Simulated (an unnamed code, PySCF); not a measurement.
Process, species as SMILES: C1CC12CC2 → C=C/C=C\C
Each molecule is optimised on its own at B3LYP-D3(BJ)/def2-TZVP (unnamed code), one conformer each, not searched for the lowest. Unstable Hartree-Fock reference: C=C/C=C\C.

Quantity: isomerisation energy (enthalpy at 298 K, with B3LYP-D3(BJ) rigid-rotor harmonic-oscillator terms from PySCF), in kcal/mol. Valence correlation only, unless marked. Spin-orbit coupling is left out. No relativistic terms. CBS(X,Y): correlation extrapolated as X^-3; Hartree-Fock from the larger set. The bracket is a focal-point correction in the basis named.

From measured enthalpies of formation at 298 K: -24.8 kcal/mol (C1CC12CC2 44.3, G2/97 table; C=C/C=C\C 19.5, CRC Handbook). It holds spin-orbit effects, and any other conformers, which the calculations lack, and core correlation, which the frozen-core levels lack. This is an older compilation, not checked against later work.

```json
[
 {"level": "PBE0/6-31G*", "program": "unnamed code", "isomerisation energy (kcal/mol)": "-14.2", "error against measurement": "10.6"},
 {"level": "PBE0/def2-TZVPD", "program": "unnamed code", "isomerisation energy (kcal/mol)": "-16.8", "error against measurement": "8.0"},
 {"level": "BHLYP-D3(BJ)/def2-TZVPD", "program": "unnamed code + dftd3", "isomerisation energy (kcal/mol)": "-25.3", "error against measurement": "-0.5"},
 {"level": "HSE06/def2-TZVPD", "program": "unnamed code", "isomerisation energy (kcal/mol)": "-17.1", "error against measurement": "7.7"},
 {"level": "B2GP-PLYP-D4/def2-TZVPD", "program": "unnamed code + dftd4", "isomerisation energy (kcal/mol)": "-24.1", "error against measurement": "0.7"},
 {"level": "MP2/6-31G*", "program": "unnamed code", "isomerisation energy (kcal/mol)": "-16.6", "error against measurement": "8.2"},
 {"level": "RI-MP2/CBS(cc-pVTZ,cc-pVQZ)+[CCSD(T)-MP2]/cc-pVTZ", "program": "unnamed code", "isomerisation energy (kcal/mol)": "-24.1", "error against measurement": "0.7"}
]
```
